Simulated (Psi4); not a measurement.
H₂I₂Si, charge -1, doublet, at a GFN2-xTB geometry (a state made from the parent by changing its charge; the spin is typed, not shown lowest) (core potentials on I) (a gas-phase anion, which may not be bound at this level). Base run: B3LYP/def2-SVP (Psi4).

Psi4 was given this input:
```
memory 2 GB

molecule {
-1 2
Si   -0.00024782   -0.26846674    0.00989948
I     2.69655740    0.05306073   -0.01444669
I    -2.69645401    0.05895204    0.01031632
H     0.00456522   -1.04473056    1.24278611
H    -0.00657583   -1.13341199   -1.16246897
}

set {
  basis def2-svp
  reference uks
}

energy('b3lyp')
print_variables()
```

Variants of this job, named by their change:

```
change                                    E (Eh)  <S^2>  core-seconds (rough)
------------------------------------  ----------  -----  --------------------
base                                  -886.32166  0.752                    10
functional = mn15                     -884.51021  0.753                    20
functional = hf (with energy('scf'))  -883.41068  0.759                     7
functional = pbe                      -885.93048  0.752                    10
functional = b3lyp5                   -886.06905  0.752                    10
functional = wb97x                    -886.18017  0.756                    20
functional = tpssh                    -885.95521  0.753                    20
functional = pbe0                     -886.01681  0.753                    10
functional = pw6b95                   -886.73913  0.752                    20
functional = m06-2x                   -885.94405  0.753                    20
functional = tpss                     -885.91882  0.752                    20
functional = x3lyp                    -886.13260  0.752                    10
functional = scan                     -886.33720  0.755                    20
```

Total energies compare only within one method and basis.

Open shells are given as the SCF converged; they aren't shown to be the lowest states, and a large step between rows can be another state.

A gas-phase anion may not be bound at this level; its values then depend on the basis.
